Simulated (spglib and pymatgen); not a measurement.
A powder of Ta$_{2}$CrB$_{2}$ is tetragonal.

Simulated powder pattern, Cu Kα, λ = 1.54184 Å (kinematic, ideal powder, no thermal factors, no anomalous dispersion; the 18 strongest lines at most, above 1 %, up to 2θ = 90°):

```csv
2θ (°),I/Imax (%)
27.65,53
30.19,32
33.85,88
35.11,16
41.39,74
43.22,16
44.25,100
48.63,23
57.09,16
64.93,26
65.94,7.9
67.06,9.5
68.05,25
71.97,37
74.00,24
74.21,6.5
78.21,11
89.75,6.9
```

Q: Index the lines and give the lattice centring and cell parameters.

A: Centring P, a = 5.921 Å, b = 5.921 Å, c = 3.227 Å, α = 90.00°, β = 90.00°, γ = 90.00°. Lines: 27.65° (001), 30.19° (200), 33.85° (210), 35.11° (111), 41.39° (201), 43.22° (220), 44.25° (211), 48.63° (310), 57.09° (002), 64.93° (410), 65.94° (202), 67.06° (330), 68.05° (212), 71.97° (411), 74.00° (331), 74.21° (222), 78.21° (312), 89.75° (511). The structure behind the pattern has space group P4/mbm (No. 127); the lines alone need not fix it.

The structure is the DFT-relaxed one (GGA, GGA+U or r2SCAN) of Materials Project entry mp-1080757. (spglib and pymatgen; tolerance 0.01 Å.)
